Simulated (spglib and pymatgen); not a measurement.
Space group Pnma (No. 62); a = 6.7703 Å, b = 4.4497 Å, c = 5.4402 Å, α = β = γ = 90.00°

| atom | site | symmetry | x | y | z |
|---|---|---|---|---|---|
| Lu | 4c | .m. | 0.1817 | 0.2500 | 0.6422 |
| Pt | 4c | .m. | 0.0433 | 0.2500 | 0.1576 |

Task: Decompose the zone-centre vibrations into irreducible representations and say which are IR or Raman active.

Result: Point group mmm, 8 atoms in the primitive cell, 24 modes. Γ = 4Ag + 2B1g + 4B2g + 2B3g + 2Au + 4B1u + 2B2u + 4B3u. Acoustic: B1u + B2u + B3u. IR active: 3B1u + B2u + 3B3u. Raman active: 4Ag + 2B1g + 4B2g + 2B3g. Silent: 2Au. (Labels as in phonopy's character tables, standard setting.)

Task: Which tensor components does the point group allow?

Result: 
```
Property                                                                               Result
------------------------  -------------------------------------------------------------------
Point group                                                                               mmm
Centre of inversion                                                                       yes
Chiral (Sohncke) group                                                                     no
Spontaneous polarisation                                                            forbidden
Dielectric tensor                                       3 independent; non-zero ε11, ε22, ε33
Piezoelectric tensor                                                                 all zero
Elastic tensor            9 independent; non-zero C11, C12, C13, C22, C23, C33, C44, C55, C66
```

(Cartesian frame: a along x, b in the xy plane; Voigt indices.)

Coordinates from mp-1025438 of the Materials Project (computed, not measured). (spglib and pymatgen; tolerance 0.01 Å.)
